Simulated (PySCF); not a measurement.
Gas-phase reaction: 2 AlH(CH₃)₂ + C₄H₆ (butadiene) + 2 CH₂F ⇌ 2 Al(CH₃)₂F + 2 C₃H₆ (cyclic)

Energies from PySCF, thermal terms from the rigid-rotor harmonic-oscillator model, ideal gas at 1 bar. † marks an energy on the PBE0/def2-TZVP geometry and frequencies; other levels use their own. 6-31G* has spherical d functions here. Open shells (unrestricted): CH₂F (multiplicity 2); the rest are closed-shell singlets. B3LYP is the form with VWN-RPA correlation. AlH(CH₃)₂, CH₂F, Al(CH₃)₂F: computed as isolated molecules; such fragments, hydroxides, amides, oligomers or adducts are transient or little studied in the gas.

```
level              ΔH°(298 K), kJ
-----------------  --------------
B3LYP/6-31G*                  ___
BLYP/def2-TZVP†              -766
HF/def2-TZVP†                -700
PBE0/def2-TZVP                ___
r2SCAN/def2-TZVP†            -828
```

Problem. Complete the blanks.

Solution. 
- B3LYP/6-31G*, ΔH°(298 K), kJ: -824
- PBE0/def2-TZVP, ΔH°(298 K), kJ: -848
